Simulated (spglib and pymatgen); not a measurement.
Space group P2₁/c (No. 14); a = 9.429 Å, b = 9.312 Å, c = 5.299 Å, α = γ = 90.00°, β = 100.51°

```csv
atom,site,symmetry,x,y,z
Zn,4e,1,0.2552,0.0048,0.0297
Zn,4e,1,0.2501,0.3540,0.0230
Si,4e,1,0.0463,0.8371,0.2526
Si,4e,1,0.5557,0.1669,0.3129
O,4e,1,0.1320,0.3365,0.3028
O,4e,1,0.6022,0.2961,0.1239
O,4e,1,0.3773,0.1597,0.2516
O,4e,1,0.1242,0.9935,0.2784
O,4e,1,0.1032,0.7613,0.0080
O,4e,1,0.6379,0.0219,0.2468
```

Expand the sites to the full conventional cell.

40 atoms, in fractional coordinates:

| atom | x | y | z |
|---|---|---|---|
| Zn | 0.2552 | 0.0048 | 0.0297 |
| Zn | 0.2552 | 0.4952 | 0.5297 |
| Zn | 0.7448 | 0.5048 | 0.4703 |
| Zn | 0.7448 | 0.9952 | 0.9703 |
| Zn | 0.2500 | 0.1460 | 0.5230 |
| Zn | 0.2500 | 0.3540 | 0.0230 |
| Zn | 0.7500 | 0.6460 | 0.9770 |
| Zn | 0.7500 | 0.8540 | 0.4770 |
| Si | 0.0463 | 0.6629 | 0.7526 |
| Si | 0.0463 | 0.8371 | 0.2526 |
| Si | 0.9537 | 0.1629 | 0.7474 |
| Si | 0.9537 | 0.3371 | 0.2474 |
| Si | 0.4443 | 0.6669 | 0.1871 |
| Si | 0.4443 | 0.8331 | 0.6871 |
| Si | 0.5557 | 0.1669 | 0.3129 |
| Si | 0.5557 | 0.3331 | 0.8129 |
| O | 0.1320 | 0.1635 | 0.8028 |
| O | 0.1320 | 0.3365 | 0.3028 |
| O | 0.8680 | 0.6635 | 0.6972 |
| O | 0.8680 | 0.8365 | 0.1972 |
| O | 0.3978 | 0.7039 | 0.8761 |
| O | 0.3978 | 0.7961 | 0.3761 |
| O | 0.6022 | 0.2039 | 0.6239 |
| O | 0.6022 | 0.2961 | 0.1239 |
| O | 0.3773 | 0.1597 | 0.2516 |
| O | 0.3773 | 0.3403 | 0.7516 |
| O | 0.6227 | 0.6597 | 0.2484 |
| O | 0.6227 | 0.8403 | 0.7484 |
| O | 0.1242 | 0.5065 | 0.7784 |
| O | 0.1242 | 0.9935 | 0.2784 |
| O | 0.8758 | 0.0065 | 0.7216 |
| O | 0.8758 | 0.4935 | 0.2216 |
| O | 0.1032 | 0.7387 | 0.5080 |
| O | 0.1032 | 0.7613 | 0.0080 |
| O | 0.8968 | 0.2387 | 0.9920 |
| O | 0.8968 | 0.2613 | 0.4920 |
| O | 0.3621 | 0.5219 | 0.2532 |
| O | 0.3621 | 0.9781 | 0.7532 |
| O | 0.6379 | 0.0219 | 0.2468 |
| O | 0.6379 | 0.4781 | 0.7468 |

Coordinates from mp-641917 of the Materials Project (computed, not measured). By spglib and pymatgen, symprec 0.01 Å.
